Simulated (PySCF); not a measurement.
Gas-phase reaction: 6 AlOF → 2 AlF3 + 2 Al2O2 + O2

Computed with PySCF and rigid-rotor harmonic-oscillator thermochemistry at 1 bar. 'Table' is the NASA 1993 thermochemical table (part measured, part estimated). After a fit of one offset per element over all species, the range-separated, M06-2X, PBE0/def2-QZVP and CCSD(T)/def2-TZVPP enthalpies, where run, lie to one side of the table for AlOF (+153 kJ/mol), Al2O2 (+36 kJ/mol): a fault of the table's entry, another state or a shared error of the levels is possible; this was not checked at source. S°(298 K) at PBE0/def2-TZVP differs from the NASA 1993 table for AlOF (+8 J/mol/K), Al2O2 (-11 J/mol/K); whether the harmonic model or the table's entry is off was not settled. † marks an energy on the PBE0/def2-TZVP geometry and frequencies; other levels use their own. CCSD(T) freezes the core. 6-31G* has spherical d functions here. Open shells (unrestricted): O2 (multiplicity 3); the rest are closed-shell singlets. B3LYP is the form with VWN-RPA correlation. For this reaction the table lies outside the span of B3LYP, CCSD(T), M06-2X, MP2, PBE0, r2SCAN, ωB97M-V, ωB97X-V in their largest bases here; which side is off was not settled. CCSD(T) isn't extrapolated to the basis-set limit; its ΔH°(298 K) is -695.7 kJ in def2-SVP and -606.0 kJ in def2-TZVPP. The harmonic model lacks anharmonicity and excited electronic states, which grow with temperature; levels with a mode under 35 cm⁻¹ are left out. Strong static correlation: Al2O2. The table's entry may be an old estimate for AlOF, AlF3, Al2O2 (not checked at source). Warning, large T1 diagnostic: Al2O2, AlOF (CCSD(T)/def2-TZVPP†).

log10 K (1 bar standard state):

```tsv
T (K)	table	B3LYP/6-31G*	CCSD(T)/def2-TZVPP†	PBE0/def2-QZVP†	PBE0/def2-SVP†
800	-23.7	34.1	30.4	32.4	36.9
1200	-17.6	19.5	17.1	18.4	21.5
1600	-14.5	12.2	10.5	11.5	13.7
2000	-12.7	7.8	6.5	7.2	9.0
2500	-11.3	4.3	3.2	3.9	5.3
```
Ten kJ in ΔG° is worth 0.65 decades in K at 800 K and 0.21 at 2500 K.
